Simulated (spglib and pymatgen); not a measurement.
Given:

```
CELL_PARAMETERS angstrom
      5.27417     0.00000     0.00000
     -2.63708     4.56757     0.00000
      0.00000     0.00000     4.34092
ATOMIC_POSITIONS crystal
  Ce 0.00000 0.00000 0.00000
  Ir 0.33333 0.66667 0.00000
  Ir 0.66667 0.33333 0.00000
  Ir 0.50000 0.00000 0.50000
  Ir 0.50000 0.50000 0.50000
  Ir 0.00000 0.50000 0.50000
```

Problem. Determine the space group and list the independent atoms.

Solution. Hexagonal, point group 6/mmm, Pearson symbol hP6; the primitive cell holds 6 atoms. Sites, in one of the equivalent choices of origin:

Space group P6/mmm (No. 191); a = b = 5.2742 Å, c = 4.3409 Å, α = β = 90.00°, γ = 120.00°

```json
[
 {"atom": "Ce", "site": "1a", "symmetry": "6/mmm", "x": "0.0000", "y": "0.0000", "z": "0.0000"},
 {"atom": "Ir", "site": "2c", "symmetry": "-6m2", "x": "0.3333", "y": "0.6667", "z": "0.0000"},
 {"atom": "Ir", "site": "3g", "symmetry": "mmm", "x": "0.5000", "y": "0.5000", "z": "0.5000"}
]
```

Structure: Materials Project mp-30507, relaxed with DFT. Worked out with spglib and pymatgen to 0.01 Å.
